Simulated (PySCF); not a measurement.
Gas-phase reaction: NO + N = N₂O

Method: PySCF energies (xtb for GFN2) plus ideal-gas RRHO corrections (1 bar). The comparison is the NASA 1993 polynomial table, which mixes measured and estimated data. † marks an energy on the PBE0/def2-TZVP geometry and frequencies; other levels use their own. 6-31G* has spherical d functions here. Open shells (unrestricted): NO (multiplicity 2), N (multiplicity 4); the rest are closed-shell singlets. GFN2 has no spin-polarisation term. Spin-orbit splitting is ignored; it lowers the true energy and changes the entropy of NO.

Levels: a) GFN2-xTB; b) BLYP/def2-TZVP†; c) HF/6-31G*; d) PBE0/def2-TZVP; e) PBE/def2-SVP.

Order the levels by the distance of their ΔH°(298 K) from the table for this reaction, closest first.

d (-17 kJ), b (-49 kJ), e (-97 kJ), c (+372 kJ), a (-582 kJ)

The table gives -482 kJ. The order holds for this reaction alone, and for the 1993 entries, some of which have been revised since.
